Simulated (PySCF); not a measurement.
Gas-phase reaction: 4 AlH3 + 2 C3H7 (n-propyl) + C2H2 (acetylene) ⇌ 4 AlH(CH3)2

Method: PySCF energies plus ideal-gas RRHO corrections (1 bar). † marks an energy on the PBE0/def2-TZVP geometry and frequencies; other levels use their own. 6-31G* has spherical d functions here. Open shells (unrestricted): C3H7 (n-propyl) (multiplicity 2); the rest are closed-shell singlets. B3LYP is the form with VWN-RPA correlation. AlH3, AlH(CH3)2: computed as isolated molecules; such fragments, hydroxides, amides, oligomers or adducts are transient or little studied in the gas.

LDA/def2-TZVP† gives ΔH°(298 K) = -1074 kJ.

What do B3LYP/6-31G*, ωB97M-V/def2-TZVP†, r2SCAN/def2-TZVP† give?

B3LYP/6-31G*: -873 kJ; ωB97M-V/def2-TZVP†: -950 kJ; r2SCAN/def2-TZVP†: -946 kJ. For scale, ΔH°(298 K) is -1074 kJ at this level, -950 kJ at ωB97M-V/def2-TZVP†, and runs from -1074 to -693 kJ over the 18 levels computed.
